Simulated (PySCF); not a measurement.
Gas-phase reaction: GaCl + H2 → GaH2Cl

Computed with PySCF and rigid-rotor harmonic-oscillator thermochemistry at 1 bar. † marks an energy on the PBE0/def2-TZVP geometry and frequencies. CCSD(T) freezes the core. All species are closed-shell singlets. B3LYP is the form with VWN-RPA correlation. Ga: all electrons, no relativistic terms. GaH2Cl: computed as isolated molecules; such fragments, hydroxides, amides, oligomers or adducts are transient or little studied in the gas. CCSD(T) isn't extrapolated to the basis-set limit; its ΔH°(298 K) is -15.4 kJ in def2-SVP and -13.0 kJ in def2-TZVPP. The harmonic model lacks anharmonicity and excited electronic states, which grow with temperature; levels with a mode under 35 cm⁻¹ are left out.

ΔH° and ΔS° at 298 K: B3LYP/def2-TZVP† 18 kJ, -106 J/K; CCSD(T)/def2-SVP† -15 kJ, -106 J/K; CCSD(T)/def2-TZVPP† -13 kJ, -106 J/K; r2SCAN/def2-TZVP† -12 kJ, -106 J/K; ωB97M-V/def2-TZVP† -1 kJ, -106 J/K.

Question: With the heat capacities included, give log10 K (1 bar) at 500, 600, 800, 1200, 2000 K from B3LYP/def2-TZVP†, CCSD(T)/def2-SVP†, CCSD(T)/def2-TZVPP†, r2SCAN/def2-TZVP†, ωB97M-V/def2-TZVP†.

Answer: 
```
T (K)  B3LYP/def2-TZVP†  CCSD(T)/def2-SVP†  CCSD(T)/def2-TZVPP†  r2SCAN/def2-TZVP†  ωB97M-V/def2-TZVP†
-----  ----------------  -----------------  -------------------  -----------------  ------------------
500                -7.5               -4.0                 -4.2               -4.3                -5.5
600                -7.2               -4.3                 -4.5               -4.5                -5.5
800                -6.9               -4.7                 -4.8               -4.9                -5.6
1200               -6.5               -5.0                 -5.1               -5.1                -5.6
2000               -6.1               -5.2                 -5.3               -5.3                -5.6
```
